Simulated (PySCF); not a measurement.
dichlorodifluoromethane (CCl$_{2}$F$_{2}$), singlet, at a GFN2-xTB geometry; CAMB3LYP/def2-SVP (PySCF).

Here is a job for PySCF.
```python
from pyscf import gto, scf, dft

mol = gto.M(
    atom='''
F    -0.075682   -1.184419   -1.007931
C    -0.027726   -0.338881    0.017943
F    -0.108659   -1.068669    1.127227
Cl   -1.405229    0.774041   -0.063665
Cl    1.512607    0.538375   -0.005824
''',
    basis='def2-svp',
    charge=0,
    spin=0,
    verbose=4,
)

mf = dft.RKS(mol)
mf.xc = 'camb3lyp'
mf.grids.atom_grid = (150, 974)
mf.kernel()
```

The log (banner, timings and long lists left out):

```
PySCF version 2.14.0

[INPUT] verbose = 4
[INPUT] num. atoms = 5
[INPUT] num. electrons = 58
[INPUT] charge = 0
[INPUT] spin (= nelec alpha-beta = 2S) = 0
[INPUT] symmetry False subgroup None
[INPUT] Mole.unit = angstrom
[INPUT] Symbol           X                Y                Z      unit          X                Y                Z       unit  Magmom
[INPUT]  1 F     -0.075682000000  -1.184419000000  -1.007931000000 AA   -0.143018252559  -2.238227526731  -1.904713542459 Bohr   0.0
[INPUT]  2 C     -0.027726000000  -0.338881000000   0.017943000000 AA   -0.052394546530  -0.640392278819   0.033907355853 Bohr   0.0
[INPUT]  3 F     -0.108659000000  -1.068669000000   1.127227000000 AA   -0.205335750969  -2.019491727813   2.130150310215 Bohr   0.0
[INPUT]  4 Cl    -1.405229000000   0.774041000000  -0.063665000000 AA   -2.655497952296   1.462725499184  -0.120309413720 Bohr   0.0
[INPUT]  5 Cl     1.512607000000   0.538375000000  -0.005824000000 AA    2.858412964100   1.017381302313  -0.011005764949 Bohr   0.0

nuclear repulsion = 303.208338907917
number of shells = 34
number of NR pGTOs = 144
number of NR cGTOs = 78
basis = def2-svp
ecp = {}

******** <class 'pyscf.dft.rks.RKS'> ********
method = RKS
initial guess = minao
damping factor = 0
level_shift factor = 0
DIIS = <class 'pyscf.scf.diis.CDIIS'>
diis_start_cycle = 1
diis_space = 8
diis_damp = 0
SCF conv_tol = 1e-09
SCF conv_tol_grad = None
SCF max_cycles = 50
direct_scf = True
direct_scf_tol = 1e-13
XC library pyscf.dft.libxc version 7.1.2
    S. Lehtola, C. Steigemann, M. J. T. Oliveira, and M. A. L. Marques,  SoftwareX 7, 1–5 (2018)
XC functionals = camb3lyp
    T. Yanai, D. P. Tew, and N. C. Handy,  Chem. Phys. Lett. 393, 51 (2004)
radial grids:
    Treutler-Ahlrichs [JCP 102, 346 (1995); DOI:10.1063/1.469408] (M4) radial grids

becke partition: Becke, JCP 88, 2547 (1988); DOI:10.1063/1.454033
pruning grids: <function nwchem_prune>
grids dens level: 3
symmetrized grids: False
atomic radii adjust function: <function treutler_atomic_radii_adjust>
User specified grid scheme (150, 974)
small_rho_cutoff = 0
Set gradient conv threshold to 3.16228e-05
Initial guess from minao.
tot grids = 385744
init E= -1158.27408549213
  HOMO = -0.375675063802977  LUMO = 0.0187556458350944  gap/eV = 10.73301
cycle= 1 E= -1157.45165670708  delta_E= 0.822  |g|=    1  |ddm|= 2.34
  HOMO = -0.395297503944516  LUMO = -0.0789739672112657  gap/eV = 8.60760
cycle= 2 E= -1157.27007894051  delta_E= 0.182  |g|= 1.47  |ddm|= 1.74
  HOMO = -0.387816522808707  LUMO = 0.0374945717487916  gap/eV = 11.57330
cycle= 3 E= -1157.66650279582  delta_E= -0.396  |g|= 0.0282  |ddm|= 1.01
  HOMO = -0.39148566510599  LUMO = 0.0415443927964065  gap/eV = 11.78335
cycle= 4 E= -1157.66668360143  delta_E= -0.000181  |g|= 0.012  |ddm|= 0.0384
  HOMO = -0.389993605487619  LUMO = 0.0428224968502615  gap/eV = 11.77753
cycle= 5 E= -1157.66670887437  delta_E= -2.53e-05  |g|= 0.00464  |ddm|= 0.0137
  HOMO = -0.390178122770987  LUMO = 0.0431605640020414  gap/eV = 11.79175
cycle= 6 E= -1157.66671345523  delta_E= -4.58e-06  |g|= 0.000849  |ddm|= 0.00509
  HOMO = -0.390279201086808  LUMO = 0.0430001135573006  gap/eV = 11.79013
cycle= 7 E= -1157.66671373481  delta_E= -2.8e-07  |g|= 0.000194  |ddm|= 0.00149
  HOMO = -0.390255335473723  LUMO = 0.0430194128347572  gap/eV = 11.79001
cycle= 8 E= -1157.66671374728  delta_E= -1.25e-08  |g|= 2.8e-05  |ddm|= 0.0003
  HOMO = -0.390258768899117  LUMO = 0.0430212909951475  gap/eV = 11.79015
cycle= 9 E= -1157.66671374774  delta_E= -4.56e-10  |g|= 4.96e-06  |ddm|= 7.97e-05
  HOMO = -0.390257881166344  LUMO = 0.0430224447477765  gap/eV = 11.79016
Extra cycle  E= -1157.66671374775  delta_E= -5.91e-12  |g|= 2.66e-06  |ddm|= 9.31e-06
converged SCF energy = -1157.66671374775
```
